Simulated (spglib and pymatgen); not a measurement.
```cif
data_As8Ca24I24
_chemical_formula_sum 'Ca24 As8 I24'
_space_group_name_H-M_alt 'I4132'
_space_group_IT_number 214
_space_group_name_Hall 'I 4bd 2c 3'
_cell_length_a 12.50519
_cell_length_b 12.50519
_cell_length_c 12.50519
_cell_angle_alpha 90.000
_cell_angle_beta 90.000
_cell_angle_gamma 90.000
loop_
_atom_site_label
_atom_site_type_symbol
_atom_site_symmetry_multiplicity
_atom_site_Wyckoff_symbol
_atom_site_fract_x
_atom_site_fract_y
_atom_site_fract_z
_atom_site_occupancy
Ca1 Ca 24 g 0.10977 0.35977 0.12500 1
As1 As 8 a 0.12500 0.12500 0.12500 1
I1 I 24 h 0.12181 0.12819 0.62500 1
```

Treat the ions as point charges Ca +2, As -3, I -1: what are the Madelung potentials and the lattice sum per formula unit?

Ewald energy -93.88 eV per Ca3AsI3 (-9058 kJ/mol). Potentials: Ca (24g) -14.96 V, As (8a) 24.98 V, I (24h) 7.69 V (zero of potential: the cell average). This is the point-charge term alone, without repulsion, polarisation or covalency.

Coordinates from mp-1214087 of the Materials Project (computed, not measured). By spglib and pymatgen, symprec 0.01 Å.
